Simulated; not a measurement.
# Phonons of GeMoAu in the AlB2 type, part 2 of 2

Question: is the lattice of GeMoAu in the AlB2 type stable, and if so, what are its coupling constant and resistivity?

DFT PBE, scalar-relativistic, plane waves, PAW; PAW set soft_1.

So far. Step 2 (Relaxing cell and atoms): The largest force is now zero by symmetry and the largest stress component 0.0043 GPa. Step 3 (Relaxation): The largest force is now zero by symmetry and the largest stress component 3.3e-4 GPa. The relaxed cell has a = 4.516, c = 2.788 Å (conventional setting).

The structure was built from a prototype and need not be the compound's stable phase.

### Step 4. Relaxing tightly for phonons

No force is left; the cell is relaxed once more with another smearing and tight thresholds.

Contents of input.yaml:

```yaml
crystal:
  lattice:
    - [4.5163269164, 0.0, 0.0]
    - [-2.2581634582, 3.9112538414, 0.0]
    - [0.0, 0.0, 2.7884016349]
  atoms:
    - { symbol: Mo, position: [0.0, 0.0, 0.0] }
    - { symbol: Ge, position: [0.3333333333, 0.6666666667, 0.5] }
    - { symbol: Au, position: [0.6666666667, 0.3333333333, 0.5] }
kpoints:
  mp_grid: { grid: [9, 9, 9] }
hamiltonian:
  xc: pbe
  pseudopotentials: { kind: paw, paw: { folder: soft_1 } }
scf:
  occupations: { method: methfessel_paxton, width: 0.2 }
output:
  forces: true
  stress: true
  eigenvalues: true
relax:
  adjacent_minimum: "off"
  f_tol: 0.001
  max_steps: 60
  cell: { stress_tol: 0.01 }
```

The run is started by

```bash
> dft run input.yaml --threads 4 --pin off --max-ram 12288MiB --backend cpu --events-out ev --progress --plain --runs-dir out
```

Numbers of over 12 decimals in the logs are rounded to 6 here.

Output:

```text
[the first part of the log is left out]
  E_vxc        = -546.116790  (∫ρ·V_xc dr)
  E_paw        = -14957.121919  (= ΣΔE_a)
  E_vpaw       = -847.574848  (= ΣTr[D̂ρ^β])
  E_aug_tail   = 0.001663  (compensation charges beyond the density's cutoff)
  E_ewald      = -6075.558124
  E_smearing   = -0.000360  (= −TS)
  E_closure    = 0.000000  (closes the sum)
  Σ components = -22401.335045   (vs F -22401.335045, Δ=0.00e0)
[...]
--- Stress (GPa, compression-positive) ---
       -0.003524      -0.000000       0.000000
       -0.000000      -0.003524       0.000000
        0.000000       0.000000       0.005609
  P = ⅓ Tr σ = -0.0005 GPa (-0.005 kbar)
--- Band table (eV; the first three rows and the last of 60) ---
[...]
--- Relaxed structure (4 steps of the walk, 4 accepted, 1 SCFs on fresh bases) ---
[...]
cell:  # Å, volume = 49.2263 Å³
    - [4.520190, 0.0, 0.0]
    - [-2.260095, 3.914599, 0.0]
    - [0.0, 0.0, 2.781973]
  atoms:
    - { symbol: Mo, position: [0, 0, 0.0] }
    - { symbol: Ge, position: [0.333333, 0.666667, 0.5] }
    - { symbol: Au, position: [0.666667, 0.333333, 0.5] }
```

Run time: 12 s. Hardware: 4 threads of Arm Neoverse V1, shared host; peak memory 0.47 GiB; 47 s of CPU time.

Step by step:

```csv
step,energy less that of the first step (eV),largest force component (eV/Å),pressure (GPa),volume (Å³)
1,0.0000,0.0000,-0.13,49.26
2,-0.0001,0.0000,0.32,49.14
3,-0.0001,0.0000,-0.21,49.29
4,-0.0002,0.0000,0.00,49.23
5,-0.0002,0.0000,0.00,49.23
```

The log counts 1 steps on a newly chosen plane-wave basis, not all of them marked here; energy and pressure can jump at such steps.

```csv
"conventional cell, symmetrised",before,after,change
a (Å),4.516,4.520,+0.1 %
b (Å),4.516,4.520,+0.1 %
c (Å),2.788,2.782,-0.2 %
volume (Å³/atom),16.42,16.41,-0.1 %
```

Final coordinates:

```
Mo Ge Au
1.0
     4.52019    0.00000    0.00000
    -2.26009    3.91460    0.00000
     0.00000    0.00000    2.78197
Mo Ge Au
1 1 1
Cartesian
  0.0000 0.0000 0.0000
  0.0000 2.6097 1.3910
  2.2601 1.3049 1.3910
```

Numbers from this step:

```
pressure        : -4.80e-4 GPa
volume per atom : 16.41 Å³/atom
```

The largest force is now zero by symmetry and the largest stress component 0.0056 GPa, small enough for phonons.

### Step 5. Phonons by linear response: q 2×2×2, k 4×4×6

Couplings are defined for a stable lattice alone, so phonons come first.

Contents of input.yaml:

```yaml
crystal:
  lattice:
    - [4.5201898121, 0.0, 0.0]
    - [-2.2600949061, 3.9145992072, 0.0]
    - [0.0, 0.0, 2.7819733245]
  atoms:
    - { symbol: Mo, position: [0.0, 0.0, 0.0] }
    - { symbol: Ge, position: [0.3333333333, 0.6666666667, 0.5] }
    - { symbol: Au, position: [0.6666666667, 0.3333333333, 0.5] }
kpoints:
  mp_grid: { grid: [4, 4, 6] }
hamiltonian:
  xc: pbe
  pseudopotentials: { kind: paw, paw: { folder: soft_1 } }
scf:
  occupations: { method: methfessel_paxton, width: 0.2 }
output:
  eigenvalues: true
phonons:
  method: dfpt
  qmesh: [2, 2, 2]
  temperatures: { t_max: 1000, t_step: 50 }
  qpath:
    path:
      - [[0.0, 0.0, 0.0], [0.5, 0.0, 0.0], [0.33333333, 0.33333333, 0.0], [0.0, 0.0, 0.0], [0.0, 0.0, 0.5], [0.5, 0.0, 0.5], [0.33333333, 0.33333333, 0.5], [0.0, 0.0, 0.5]]
      - [[0.5, 0.0, 0.5], [0.5, 0.0, 0.0]]
      - [[0.33333333, 0.33333333, 0.5], [0.33333333, 0.33333333, 0.0]]
    npoints: 10
```

Output:

```text
[...]
Crystal: 3 atoms, lattice volume = 49.226 Å³
Basis set: ecut = 420 eV, 939 PW (Γ), exchange–correlation on 64×64×40 points (8 copies of the dense FFT grid, shifted against one another)
Bands: 29, of which v1, the nominal top of the filled ones, is band 24 counted from 1 (23 counted from 0)
Symmetry: 12 space group operations
k-points: 16 of 96 (time reversal used)
[...]
SCF iter   1: F=—  HF=-22405.871192 eV  |F-HF|=—  |Δ(HF+E_count)|=         —  Δρ=1.80e-1  dr2=2.99e1  ethr=3.10e-3  ⟨swp⟩=4.4  Hψ=1579  notcnv=0
[...]
SCF iter  12: F=-22401.321248 eV  HF=-22401.321248 eV  |F-HF|=3.64e-12  |Δ(HF+E_count)|=  3.64e-12  S|Δr|=    0.00e0  Δρ=4.18e-8  dr2=4.81e-13  ethr=1.00e-12  ⟨swp⟩=6.2  Hψ=1939  notcnv=0
SCF 1 converged in 12 iterations: F = -22401.321248 eV  dr2 = 4.81e-13
[...]
phonons: the bands overlap, so this run is a metal and interpolates without the dipole-dipole term. If the crystal is really an insulator or semiconductor, its LO-TO splitting is missing
NSCF: frozen V_eff on 16 k-points
[...]
DFPT response loops at q = (0, 0, 0) (fractional): preconditioner auto → Kerker (q_TF=auto, 2.707 Å⁻¹) (partly filled bands, converged f_vac=0.000); β = 1.00, the filter's whole step (`scf.mixing.beta` (0.50) is not read by the response loops under this deck's `scf.mixing.preconditioner`; to damp them name `kerker` or `kerker_dos`, under which they read `scf.mixing.beta`, and type it under 1.00, their step now; both keys bind the ground state too); Broyden in place of MSR1
[...]
SCF converged after 12 iterations
Stability not checked: this state was not tested for a lower state beside it, because cold or Methfessel-Paxton smearing, or corrected tetrahedra, fill the levels in a way that the test cannot read (fill_not_monotonic; see scf.lower_state_search)
Free energy (F): -22401.321248 eV
[...]
Internal energy: -22401.321989 eV  (E = F + TS)
E sigma→0 (E₀):  -22401.321433 eV
Entropy (-TS):   0.000741 eV (0.247 meV/atom)
Fermi energy:    18.604702 eV
[...]
--- Band table (eV; the first three rows and the last of 16) ---
  k-point 0: bands = [... 20 lower, 15.4586, 15.4586, 17.5211, 19.9890, 19.9890, 21.5794, 21.5794, 23.0803, ... 1 higher]
  k-point 1: bands = [... 20 lower, 16.2825, 16.2825, 17.8837, 18.7581, 18.7581, 21.5546, 22.6641, 22.6641, ... 1 higher]
  k-point 2: bands = [... 20 lower, 17.3230, 17.3230, 17.9335, 17.9335, 18.6828, 20.3017, 21.8720, 21.8720, ... 1 higher]
  k-point 15: bands = [... 20 lower, 16.2316, 16.9633, 17.1068, 18.9338, 19.4865, 20.4671, 21.2212, 21.4754, ... 1 higher]
--- Phonons (Γ-DFPT): 6 representative perturbations + reference (Σ response iterations 18) ---
  ASR residual: 1.367e-4 → 0.000e0 eV/Å²; symmetrization residual: 1.360e-5 eV/Å²
  ASR residual per site (eV/Å²): 2.15e-5 5.09e-5 1.37e-4
  Γ frequencies (cm⁻¹): 0.00 0.00 0.00 31.76 110.38 131.47 131.47 181.09 181.09
--- Phonons (arbitrary-q DFPT): 4 irreducible q on the 2×2×2 mesh ---
  q = [0.0000, 0.0000, 0.0000] (star 1, of the zone-centre solve; hermiticity 3.13e-6, symmetrization 3.57e-10): -0.00 -0.00 0.00 31.76 110.38 131.47 131.47 181.09 181.09
  q = [0.0000, 0.0000, -0.5000] (star 1, 6 solved perturbations in 132 linear systems a pass and spin channel, the states on 28 of 96 k-point pairs; hermiticity 1.39e-6, symmetrization 4.24e-8): -2.65 78.01 78.01 126.70 126.70 139.05 166.05 168.73 168.73
  q = [0.0000, -0.5000, 0.0000] (star 3, 9 solved perturbations on 28 of 96 k-point pairs; hermiticity 3.13e-5, symmetrization 1.29e-5): -69.06 28.17 60.97 77.33 99.16 107.84 141.64 180.96 187.82
[...]
sum rule: each row above includes the acoustic sum rule's correction from the zone centre's row sums; it moved no ω² by more than (0.44 cm⁻¹)²
  mesh force constants: q→R imaginary residual 2.53e-17; ASR residual 1.367e-4 → 0.000e0 eV/Å²; symmetrization residual 8.882e-15 eV/Å²
  interpolated dispersion: 93 rows × 9 modes
  density of states and harmonic sums: on the 16×16×22 q-mesh, interpolated from the force constants of a 2×2×2 supercell (no non-analytic term)
  largest difference from the sums on the solved wave vectors: F 8.81e-2 eV, S 1.20e-4 and C_V 3.34e-5 eV/K
  zero-point energy: 0.057004 eV/cell   skipped modes (ω ≤ 0): 434, of them read as no rigid motion or as one in doubt: 431 (1.256e0 modes/cell left out, lowest -101.55 cm⁻¹)   left out of the sums: 1.40e-1 of the cell's modes: C_V's classical limit lies that fraction below 3 k_B per atom; for a crystal, a wire or a layer, F and S can be off by more, and a phonons.interpolated_qmesh denser along its periods is the remedy for the sampling
```

Wall time 36 s (4 threads); peak memory 0.58 GiB.

This step gave:

| Item | Value |
| --- | --- |
| share of imaginary modes in the plain interpolation between solved wavevectors | 0.1379 |
| highest frequency, solved or plainly interpolated | 193.7 cm⁻¹ |

Solved on the 2×2×2 mesh alone; all other wavevectors are interpolated. The phonon branches at the labelled points (cm⁻¹):

```csv
point,branch 1,branch 2,branch 3,branch 4,branch 5,branch 6,branch 7,branch 8,branch 9
Γ,0,0,0,32,110,132,132,181,181
halfway,-41,29,41,68,106,116,128,183,186
M,-69,28,61,77,99,108,142,181,188
halfway,-56,30,63,64,98,107,146,175,191
K,-34,32,52,66,96,101,153,170,192
halfway,-37,30,45,62,105,120,126,180,189
Γ,0,0,0,32,110,132,132,181,181
halfway,53,53,53,105,128,130,130,175,175
A,-3,78,78,127,127,139,166,169,169
halfway,-82,67,78,110,114,145,162,171,175
L,-99,-55,55,100,117,151,155,175,181
halfway,-100,-43,69,84,110,152,155,167,190
H,-102,24,53,89,96,152,155,163,194
halfway,-88,67,69,106,111,147,161,168,180
A,-3,78,78,127,127,139,166,169,169
jump to L,-99,-55,55,100,117,151,155,175,181
halfway,-56,-34,65,105,111,116,130,179,185
M,-69,28,61,77,99,108,142,181,188
jump to H,-102,24,53,89,96,152,155,163,194
halfway,-62,-39,80,91,104,120,137,166,194
K,-34,32,52,66,96,101,153,170,192
```

The phonon branches as a text plot (rows in cm⁻¹):

```
    188 | **************               ******     ***************
    175 |*    ********  ********  ******     *** ********      **
    163 |                      ******   *********        ******
    151 |       ****          *     **********   **      **   ***
    138 |    ***    *        * *****          ***  *  ***  ***
    126 |****        **************            **   **      *
    114 |*******    ******** *    *******   **** ****   *  **
    101 |   **********      *     ** *** ******  **********  ****
     89 |                          *    ***    *      *  ********
     77 |   ****           *   ****        *  ***    * **   * **
     64 |  *  ********       **    **   *** **      * * * **    *
     52 | * **   **** *   ****      ****         **    * *     **
     40 |  *         * * **   *             *      *           **
     28 |**************** **   *                      * *
     15 |*             * *      *                  *     *
      3 |*              *                 *     *             *
     -9 |*                               *                *
    -22 | *           **         *         *               *
    -34 |  *     **  *               *            * **      *   *
    -46 |   *      **                   *      * *   *       ***
    -59 |    *  *                 *   **            * **
    -71 |     **                   *          *         *   *
    -83 |                           *        *     *       *
    -96 |                            ********    **      **
         Γ    M   K     Γ       A     L   H    A|L     M|H      K
```

Lowest modes at the softest wavevector of the mesh. The modes at q = (0.000, 0.500, 0.500) (shares of kinetic energy by element, %) (negative means imaginary):

```csv
mode,frequency (cm⁻¹),Mo %,Ge %,Au %
1,-98.6,67,0,33
2,-55.1,92,7,1
3,54.9,0,25,75
4,100.1,100,0,0
5,116.7,23,22,55
6,151.0,6,89,4
```

Displacements in mode 1 (-98.6 cm⁻¹), the largest set to 1, in the home cell:
```
Mo1 0.00 0.00 1.00
Ge2 0.00 0.07 0.00
Au3 0.00 0.49 0.00
```

Displacements in mode 5 (116.7 cm⁻¹), the largest set to 1, in the home cell:
```
Mo1  0.00  0.00  0.90
Ge2  0.00  1.00  0.00
Au3  0.00 -0.96  0.00
```

Among the solved wavevectors the lowest mode, translations apart, is -98.6 cm⁻¹, imaginary.

### Step 6. Phonons by linear response: q 3×3×3, k 6×6×9

An imaginary mode on so few k-points may come from the sampling, so the phonons are repeated with another q and k mesh.

input.yaml, as its differences from that of step 5:

```diff
@@ -10,3 +10,3 @@
 kpoints:
-  mp_grid: { grid: [4, 4, 6] }
+  mp_grid: { grid: [6, 6, 9] }
 hamiltonian:
@@ -20,3 +20,3 @@
   method: dfpt
-  qmesh: [2, 2, 2]
+  qmesh: [3, 3, 3]
   temperatures: { t_max: 1000, t_step: 50 }
```

Output:

```text
[...]
Crystal: 3 atoms, lattice volume = 49.226 Å³
Basis set: ecut = 420 eV, 939 PW (Γ), exchange–correlation on 64×64×40 points (8 copies of the dense FFT grid, shifted against one another)
Bands: 29, of which v1, the nominal top of the filled ones, is band 24 counted from 1 (23 counted from 0)
Symmetry: 12 space group operations
k-points: 35 of 324 (time reversal used)
[...]
SCF iter   1: F=—  HF=-22405.874173 eV  |F-HF|=—  |Δ(HF+E_count)|=         —  Δρ=1.82e-1  dr2=3.04e1  ethr=3.10e-3  ⟨swp⟩=4.4  Hψ=3476  notcnv=0
[...]
SCF iter  12: F=-22401.323483 eV  HF=-22401.323483 eV  |F-HF|=3.64e-12  |Δ(HF+E_count)|=    0.00e0  S|Δr|=    0.00e0  Δρ=2.74e-8  dr2=1.41e-13  ethr=1.00e-12  ⟨swp⟩=7.1  Hψ=4358  notcnv=0
SCF 1 converged in 12 iterations: F = -22401.323483 eV  dr2 = 1.41e-13
[...]
SCF converged after 12 iterations
[...]
Free energy (F): -22401.323483 eV
[...]
Internal energy: -22401.318361 eV  (E = F + TS)
E sigma→0 (E₀):  -22401.322203 eV
Entropy (-TS):   -0.005122 eV (-1.707 meV/atom)
Fermi energy:    18.559715 eV
[...]
--- Band table (eV; the first three rows and the last of 35) ---
  k-point 0: bands = [... 20 lower, 15.4549, 15.4549, 17.5233, 20.0000, 20.0000, 21.5810, 21.5810, 23.0702, ... 1 higher]
  k-point 1: bands = [... 20 lower, 15.9165, 15.9165, 17.6856, 19.2686, 19.2686, 22.3863, 22.3863, 22.9163, ... 1 higher]
  k-point 2: bands = [... 20 lower, 16.6692, 16.7070, 18.1307, 18.3336, 18.3336, 20.3882, 22.5309, 22.5309, ... 1 higher]
  k-point 34: bands = [... 20 lower, 16.3741, 16.8196, 17.3493, 19.0305, 19.7284, 19.8170, 20.1767, 21.8003, ... 1 higher]
[...]
ASR residual: 9.101e-5 → 0.000e0 eV/Å²; symmetrization residual: 1.288e-5 eV/Å²
  ASR residual per site (eV/Å²): 3.55e-5 3.38e-5 9.10e-5
  Γ frequencies (cm⁻¹): 0.00 0.00 0.00 34.90 109.62 126.52 126.52 179.70 179.70
--- Phonons (arbitrary-q DFPT): 6 irreducible q on the 3×3×3 mesh ---
[...]
interpolated dispersion: 93 rows × 9 modes
[...]
```

The job ended after 3.3 min (4 threads; peak memory 0.99 GiB; 13 min of CPU time).

This step gave:

| Quantity | Value |
| --- | --- |
| share of imaginary modes in the plain interpolation between solved wavevectors | 0.074 |
| highest frequency, solved or plainly interpolated | 201.1 cm⁻¹ |

Solved on the 3×3×3 mesh alone; all other wavevectors are interpolated. The phonon branches at the labelled points (cm⁻¹):

```csv
point,branch 1,branch 2,branch 3,branch 4,branch 5,branch 6,branch 7,branch 8,branch 9
Γ,0,0,0,35,110,126,126,180,180
halfway,-61,31,33,44,105,110,113,178,186
M,-89,-42,28,63,99,108,130,172,188
halfway,-98,-6,30,65,96,103,140,170,188
K,-103,28,32,69,93,102,148,168,188
halfway,-72,32,35,49,103,104,120,177,187
Γ,0,0,0,35,110,126,126,180,180
halfway,62,62,94,112,112,122,129,173,173
A,76,76,103,103,131,147,166,166,170
halfway,60,63,74,119,137,154,164,173,176
L,47,54,56,134,146,150,163,178,188
halfway,27,74,77,137,145,147,161,168,196
H,15,88,90,138,140,150,158,164,201
halfway,48,71,74,124,138,152,162,169,183
A,76,76,103,103,131,147,166,166,170
jump to L,47,54,56,134,146,150,163,178,188
halfway,-62,41,90,102,112,126,144,178,183
M,-89,-42,28,63,99,108,130,172,188
jump to H,15,88,90,138,140,150,158,164,201
halfway,-18,18,88,105,122,123,143,169,192
K,-103,28,32,69,93,102,148,168,188
```

The phonon branches as a text plot (rows in cm⁻¹):

```
    195 |                              ******            ******
    182 |*******************        ***      *   ********      **
    169 |    ********       ********* ***********    ************
    157 |                     **  **** ********  ***     *
    144 |       ****         *****  ********** *******   ********
    131 |*    **    *   **  **  **** ****   * ******* *******
    119 | ****       ***  *** **   **        *     ***      **
    106 |*****************  *******           ***   *****     ***
     93 |     ******        *     *      **   **    *** ******  *
     81 |                  *   *** *    ****    *  *   *  *   **
     68 |     ******       ****   ***  **   ****  *   * *  *  * *
     55 |   **      *     *         ****         ***   *    *  *
     43 |  *         **  * *          **    **   *  *           *
     30 |******************             *            *  *      **
     17 |*  *          * *               ***      *      ******
      5 |*              *
     -8 |*      *
    -21 |                                             *
    -33 | *  * *       *                           *   *
    -46 |  *  *       *                                 *
    -59 |                                           *        *
    -72 |   *        *                               *
    -84 |    **     *                                 ***     *
    -97 |      *****                                           **
         Γ    M   K     Γ       A     L   H    A|L     M|H      K
```

Lowest modes at the softest wavevector of the mesh. Modes at q = (0.333, 0.333, 0.000), with each element's share of the kinetic energy (negative means imaginary):

```csv
mode,frequency (cm⁻¹),Mo %,Ge %,Au %
1,-103.2,64,0,36
2,28.3,0,31,69
3,31.8,0,100,0
4,69.0,0,0,100
5,92.7,100,0,0
6,102.1,92,8,0
```

Displacements in mode 1 (-103.2 cm⁻¹), the largest set to 1, in the home cell (x, y, z of the real part, then of the imaginary part):
```
Mo1  0.38 -0.92  0.00  0.92  0.38  0.00
Ge2  0.00  0.00  0.00  0.00  0.00  0.00
Au3 -0.32  0.42  0.00  0.42  0.32  0.00
```

Displacements in mode 6 (102.1 cm⁻¹), the largest set to 1, in the home cell (x, y, z of the real part, then of the imaginary part):
```
Mo1 -1.00  0.03  0.00  0.03  1.00  0.00
Ge2  0.34  0.01  0.00 -0.01  0.34  0.00
Au3  0.00  0.00  0.00  0.00  0.00  0.00
```

The modes has structure finer than the step of the table below, so its rows give means over 10 cm⁻¹, whole bins alone (the curve runs from -113 to 217 cm⁻¹). Peaks (cm⁻¹: height): Au 23.9: 0.0186, 55.0: 0.0189, 65.4: 0.0195, 86.2: 0.0194, 131.9: 0.0188, 175.5: 0.0180, 185.8: 0.0213; Ge 38.4: 0.0146, 53.0: 0.0147, 67.5: 0.0155, 133.9: 0.0183, 173.4: 0.0846, 185.8: 0.0475; Mo 102.8: 0.0478, 187.9: 0.00832.

Phonopy on the run's constants, 15x15x21 mesh, Gaussian sigma 2.4 cm⁻¹. Modes against wavenumber; means over each step; values in 1/cm⁻¹/cell:

```csv
wavenumber (cm⁻¹),Au,Ge,Mo
-100,9.4e-4,2.3e-5,0.00153
-90,0.00278,1.9e-4,0.00399
-80,0.00369,3.4e-4,0.00478
-70,0.00342,3.9e-4,0.00402
-60,0.00345,4.5e-4,0.00377
-50,0.00290,4.6e-4,0.00290
-40,0.00354,5.8e-4,0.00331
-30,0.00316,5.9e-4,0.00275
-20,0.00368,7.8e-4,0.00261
-10,0.00257,5.5e-4,0.00184
0,6.9e-4,1.5e-4,4.1e-4
10,0.00544,0.00136,0.00244
20,0.0171,0.00453,0.00649
30,0.0134,0.00801,0.00572
40,0.0134,0.00961,0.00567
50,0.0161,0.00953,0.00647
60,0.0174,0.00495,0.00784
70,0.0181,0.00975,0.00802
80,0.0128,0.00799,0.0110
90,0.0131,0.00813,0.0189
100,0.0119,0.0131,0.0347
110,0.0149,0.0134,0.0401
120,0.0146,0.0135,0.0291
130,0.0163,0.0163,0.0246
140,0.0176,0.0178,0.0249
150,0.0121,0.0116,0.0196
160,0.0124,0.00632,0.00486
170,0.0123,0.0595,0.00380
180,0.0155,0.0485,0.00559
190,0.0134,0.0293,0.00649
200,0.00124,0.00250,0.00167
210,6.6e-6,1.1e-5,9.9e-6
```

No LO-TO term; unit eigenvectors of the mass-weighted matrix. The modes at Γ (shares of kinetic energy by element, %):

```csv
mode,frequency (cm⁻¹),symmetry,Mo %,Ge %,Au %
1,0.0,unnamed,26,20,54
2,0.0,unnamed,26,20,54
3,0.0,unnamed,26,20,54
4,34.9,A2'',6,80,14
5,109.6,A2'',68,0,32
6,126.5,E',73,4,22
7,126.5,E',73,4,22
8,179.7,E',0,76,24
9,179.7,E',0,76,24
```

Displacements in mode 4 (34.9 cm⁻¹), the largest set to 1:
```
Mo1  0.00  0.00 -0.24
Ge2  0.00  0.00  1.00
Au3  0.00  0.00 -0.25
```

Displacements in mode 6 (126.5 cm⁻¹), the largest set to 1:
```
Mo1  1.00  0.00  0.00
Ge2 -0.28  0.00  0.00
Au3 -0.39  0.00  0.00
```

Among the solved wavevectors the lowest mode, translations apart, is -103 cm⁻¹, imaginary.

### Step 7. Results

```yaml
phonon_run_of_the_rows_without_a_label_of_their_own: PBE, q 3×3×3, k 6×6×9
softest_mode_on_the_q_mesh: -103 cm⁻¹ at q = (0.333, 0.333, 0)
highest_frequency_solved_or_plainly_interpolated: 201 cm⁻¹
```

What this shows: The lattice is dynamically unstable at this level: a mode at q = (0.333, 0.333, 0) is imaginary, 103i cm⁻¹, so no harmonic coupling constant or resistivity is defined for this structure. These meshes are coarse, and single modes of a metal can move by tens of cm⁻¹ with the k mesh. The coarser mesh found an imaginary mode at another wavevector, which this mesh lacks. Spin–orbit coupling, left out here, matters for Au. The phonon runs are not spin-polarised. The structure was built by hand as an ordered model, and its stability against other phases was not tested.

[Logs are printed without paths, hosts, clocks, repeated set-up lines and the standing remarks that a program may print on its own settings, such as how far it seeks lower states.]

[Hosts, paths, dates, database ids (printed as entryN), source tags and the programs' standing remarks are cut or masked in the printed files.]
